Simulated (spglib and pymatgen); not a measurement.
**Zr$_{5}$Ga$_{4}$ in P6₃/mcm**

Space group P6₃/mcm (No. 193); a = 8.3759 Å, b = 8.3759 Å, c = 5.7552 Å, α = 90.00°, β = 90.00°, γ = 120.00°

| atom | site | symmetry | x | y | z |
|---|---|---|---|---|---|
| Zr | 4d | 3.2 | 0.3333 | 0.6667 | 0.0000 |
| Zr | 6g | m2m | 0.2755 | 0.2755 | 0.2500 |
| Ga | 2b | -3.m | 0.0000 | 0.0000 | 0.0000 |
| Ga | 6g | m2m | 0.6204 | 0.6204 | 0.2500 |

Q: Expand the sites to the full conventional cell.

A: 18 atoms, in fractional coordinates:

```
atom       x       y       z
----  ------  ------  ------
Zr    0.3333  0.6667  0.0000
Zr    0.3333  0.6667  0.5000
Zr    0.6667  0.3333  0.0000
Zr    0.6667  0.3333  0.5000
Zr    0.0000  0.2755  0.7500
Zr    0.0000  0.7245  0.2500
Zr    0.2755  0.0000  0.7500
Zr    0.2755  0.2755  0.2500
Zr    0.7245  0.0000  0.2500
Zr    0.7245  0.7245  0.7500
Ga    0.0000  0.0000  0.0000
Ga    0.0000  0.0000  0.5000
Ga    0.0000  0.3796  0.2500
Ga    0.0000  0.6204  0.7500
Ga    0.3796  0.0000  0.2500
Ga    0.3796  0.3796  0.7500
Ga    0.6204  0.0000  0.7500
Ga    0.6204  0.6204  0.2500
```

Coordinates from mp-1188336 of the Materials Project (computed, not measured). By spglib and pymatgen, symprec 0.01 Å.
